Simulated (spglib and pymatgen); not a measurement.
Space group P-62m (No. 189); a = b = 7.705 Å, c = 3.895 Å, α = β = 90.00°, γ = 120.00°

```json
[
 {"atom": "Gd", "site": "3g", "symmetry": "m2m", "x": "0.4091", "y": "0.4091", "z": "0.5000"},
 {"atom": "In", "site": "3f", "symmetry": "m2m", "x": "0.0000", "y": "0.2566", "z": "0.0000"},
 {"atom": "Pd", "site": "2c", "symmetry": "-6..", "x": "0.3333", "y": "0.6667", "z": "0.0000"},
 {"atom": "Pd", "site": "1b", "symmetry": "-62m", "x": "0.0000", "y": "0.0000", "z": "0.5000"}
]
```

### Question
Do the factor-group analysis of the Γ-point phonons.

### Answer
Point group -6m2, 9 atoms in the primitive cell, 27 modes. Γ = 2A1' + 2A2' + 7E' + A1'' + 4A2'' + 2E''. Acoustic: E' + A2''. IR active: 6E' + 3A2''. Raman active: 2A1' + 6E' + 2E''. Silent: 2A2' + A1''. (Labels as in phonopy's character tables, standard setting.)

The structure is the DFT-relaxed one (GGA, GGA+U or r2SCAN) of Materials Project entry mp-20224. Worked out with spglib and pymatgen to 0.01 Å.
